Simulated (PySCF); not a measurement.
Gas-phase reaction: 2 AlCH₃ + CH₄ ⇌ 2 AlH₃ + C₃H₄ (allene)

Method: PySCF energies plus ideal-gas RRHO corrections (1 bar). † marks an energy on the PBE0/def2-TZVP geometry and frequencies. MP2 and CCSD(T) freeze the core. All species are closed-shell singlets. AlCH₃, AlH₃: computed as isolated molecules; such fragments, hydroxides, amides, oligomers or adducts are transient or little studied in the gas. MP2 isn't extrapolated to the basis-set limit; its ΔH°(298 K) is 149.9 kJ in def2-SVP and 161.0 kJ in def2-TZVPP. CCSD(T) isn't extrapolated to the basis-set limit; its ΔH°(298 K) is 156.4 kJ in def2-SVP and 164.7 kJ in def2-TZVPP. The harmonic model lacks anharmonicity and excited electronic states, which grow with temperature; levels with a mode under 35 cm⁻¹ are left out.

ΔH° and ΔS° at 298 K: CCSD(T)/def2-TZVPP† 165 kJ, -9 J/K; HF/def2-TZVP† 120 kJ, -9 J/K; M06-2X/def2-TZVP† 191 kJ, -9 J/K; MP2/def2-SVP† 150 kJ, -9 J/K; PBE/def2-TZVP† 163 kJ, -9 J/K; PBE0/def2-SVP† 166 kJ, -9 J/K.

Question: With the heat capacities included, give log10 K (1 bar) at 500, 800, 1000, 1400, 1600 K from CCSD(T)/def2-TZVPP†, HF/def2-TZVP†, M06-2X/def2-TZVP†, MP2/def2-SVP†, PBE/def2-TZVP†, PBE0/def2-SVP†.

Answer: 
```tsv
T (K)	CCSD(T)/def2-TZVPP†	HF/def2-TZVP†	M06-2X/def2-TZVP†	MP2/def2-SVP†	PBE/def2-TZVP†	PBE0/def2-SVP†
500	-17.6	-13.0	-20.4	-16.1	-17.4	-17.7
800	-11.0	-8.1	-12.7	-10.0	-10.9	-11.0
1000	-8.7	-6.4	-10.1	-7.9	-8.6	-8.8
1400	-6.0	-4.4	-7.0	-5.5	-5.9	-6.0
1600	-5.2	-3.7	-6.0	-4.7	-5.1	-5.2
```
